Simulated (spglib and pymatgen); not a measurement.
EuGa$_{3}$Pd: orthorhombic, a = 6.3898 Å, b = 10.3209 Å, c = 5.9172 Å, α = 90.00°, β = 90.00°, γ = 90.00°.

### Question
Give the spacings of the planes (112) and (212) and the angle between them.

### Answer
d(112) = 2.598 Å, d(212) = 2.124 Å, angle between normals 17.7°; both lie in the zone [0 2 -1].

### Question
Give the spacings of the planes (1 -2 1) and (3 0 -2) and the angle between them.

### Answer
d(1 -2 1) = 3.322 Å, d(3 0 -2) = 1.729 Å, angle between normals 84.6°; both lie in the zone [456].

### Question
Give the spacings of the planes (-2 2 3) and (1 0 -1) and the angle between them.

### Answer
d(-2 2 3) = 1.596 Å, d(1 0 -1) = 4.342 Å, angle between normals 158.9°; both lie in the zone [-2 1 -2].

Coordinates from mp-1078429 of the Materials Project (computed, not measured). By spglib and pymatgen, symprec 0.01 Å.
